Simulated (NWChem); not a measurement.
```
               SMILES   formula  geometry optimised at
-  ------------------  --------  ---------------------
A    O[SiH2][SiH](F)F  Si2H4OF2          PBE0/def2-SVP
B        C[Si](C)(C)C   C4H12Si    PBE-D3(BJ)/def2-SVP
C  C#C[C@@H](F)[SiH3]   C3H5FSi    PBE-D3(BJ)/def2-SVP
D       C#C[SiH2]OC#N  C3H3NOSi          PBE0/def2-SVP
```

Q: Rank by dipole moment, lowest first, as NWChem gives it at N12/6-31G*. Flexible species stand in one conformer each, which need not be the lowest.

A: B (0.00 D), A (1.07 D), C (1.61 D), D (4.89 D)
